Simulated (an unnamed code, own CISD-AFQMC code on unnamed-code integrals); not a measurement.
HFGeS, SMILES `[F][Ge][SH]` (lower singlet; F–Ge–S–H torsion 0°) (charge 0, multiplicity 1). This singlet lies 2.53 eV below the relaxed triplet at the level frozen-core CCSD(T)/cc-pVTZ // B3LYP-D3(BJ)/def2-TZVP (unnamed code).

Cartesian coordinates (Å):
SMILES: [SH][Ge][F]
```xyz
4

F      1.4273    -0.8162    -0.0558
Ge     0.9925     0.9057    -0.0268
S     -1.2542     0.6265     0.0484
H     -1.1656    -0.7160     0.0343
```
Charge 0, spin multiplicity 1.

Frozen-core correlation energies in cc-pVDZ at a geometry from B3LYP-D3(BJ)/def2-TZVP, on an HF energy of -2572.95155 Ha (<S^2> = 0.00). Wave-function levels are from the unnamed code, the walk from an own CISD-AFQMC code on the unnamed code integrals (time step 0.005/Ha, trial state from CCSD amplitudes, largest double 0.06).

```tsv
level	correlation energy (mHa)
MP2	-413.8
CCSD	-439.9
CCSD(T)	-452.1
CCSDT(Q)	-454.3
```

Task: What correlation energy does phaseless AFQMC give, and where does it lie among these levels?

Result: -453.9 ± 0.4 mHa (one standard error). AFQMC minus each level: MP2 -40.2 mHa, CCSD -14.0 mHa, CCSD(T) -1.8 mHa, CCSDT(Q) +0.4 mHa.
